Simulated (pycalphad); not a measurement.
CALPHAD calculation (pycalphad, COST 507 light-alloy database (1999)), 1 atm. These are 1990s assessments: newer ones move some temperatures and phases.

Molar enthalpy of Al-42.52Sn (at.%) in equilibrium (SER reference):

| T (°C) | H (kJ/mol) | phases |
|---|---|---|
| 1327 | 51.70 | LIQUID |
| 1227 | 48.67 | LIQUID |
| 1127 | 45.63 | LIQUID |
| 1027 | 42.60 | LIQUID |
| 927 | 39.56 | LIQUID |
| 827 | 36.53 | LIQUID |
| 727 | 33.49 | LIQUID |
| 677 | 31.98 | LIQUID |
| 627 | 30.46 | LIQUID |
| 527 | 21.53 | LIQUID + FCC_A1 |
| 427 | 15.85 | FCC_A1 + LIQUID |
| 327 | 11.92 | FCC_A1 + LIQUID |
| 227 | 5.56 | FCC_A1 + BCT_A5 |
| 177 | 4.10 | FCC_A1 + BCT_A5 |
| 127 | 2.70 | FCC_A1 + BCT_A5 |

Cooling from 627 °C to 227 °C, across the freezing range, releases 24.9 kJ/mol, or 377 J/g. The slope is 30 J/(mol K) in the liquid and 29 J/(mol K) just below the solidus, where it includes any heat of precipitation. Liquidus 581 °C, solidus 229 °C. Changes were sought between steps of 50 K, so a narrower field can be missed.

FCC_A1 is fcc; BCT_A5 is bct (Sn).
